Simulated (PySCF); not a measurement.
Gas-phase reaction: 3 SnH2 + 4 F = 2 SnH3F + SnF2

Energies from PySCF, thermal terms from the rigid-rotor harmonic-oscillator model, ideal gas at 1 bar. † marks an energy on the PBE0/def2-TZVP geometry and frequencies. MP2 and CCSD(T) freeze the core. Open shells (unrestricted): F (multiplicity 2); the rest are closed-shell singlets. Spin-orbit splitting is ignored; it lowers the true energy and changes the entropy of F. Sn: scalar-relativistic def2 core potential, no spin-orbit coupling. SnH2, SnH3F: computed as isolated molecules; such fragments, hydroxides, amides, oligomers or adducts are transient or little studied in the gas. MP2 isn't extrapolated to the basis-set limit. CCSD(T) isn't extrapolated to the basis-set limit.

ωB97M-V/def2-TZVP† gives ΔH°(298 K) = -1862 kJ.

### Question
What do MP2/def2-SVP†, PBE0/def2-QZVP†, CCSD(T)/def2-SVP† give?

### Answer
MP2/def2-SVP†: -1840 kJ; PBE0/def2-QZVP†: -1842 kJ; CCSD(T)/def2-SVP†: -1693 kJ. For scale, ΔH°(298 K) is -1862 kJ at this level, -1884 kJ at ωB97X-V/def2-TZVP†, and runs from -2222 to -1304 kJ over the 18 levels computed.
